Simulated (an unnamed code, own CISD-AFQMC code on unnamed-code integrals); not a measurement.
CHN, SMILES `[C-]#[NH+]` (charge 0, multiplicity 1).

Cartesian coordinates (Å):
SMILES: [NH+]#[C-]
```xyz
3

C      1.0484    -0.4248     0.0000
N     -0.0526    -0.0470     0.0000
H     -0.9958     0.2767     0.0000
```
Charge 0, multiplicity 1.

Frozen-core correlation energies in cc-pVDZ at a geometry from B3LYP-D3(BJ)/def2-TZVP, on an HF energy of -92.86622 Ha (<S^2> = 0.00). Wave-function levels are from the unnamed code, the walk from an own CISD-AFQMC code on the unnamed code integrals (time step 0.005/Ha, trial state from CCSD amplitudes, largest double 0.08).

```json
[
 {"level": "MP2", "correlation energy (mHa)": "-270.9"},
 {"level": "CCSD", "correlation energy (mHa)": "-285.2"},
 {"level": "CCSD(T)", "correlation energy (mHa)": "-296.5"},
 {"level": "CCSDTQ", "correlation energy (mHa)": "-297.8"}
]
```

**Question.** What correlation energy does phaseless AFQMC give, and where does it lie among these levels?

**Answer.** -297.7 ± 0.4 mHa (one standard error). AFQMC minus each level: MP2 -26.8 mHa, CCSD -12.5 mHa, CCSD(T) -1.3 mHa, CCSDTQ +0.1 mHa.
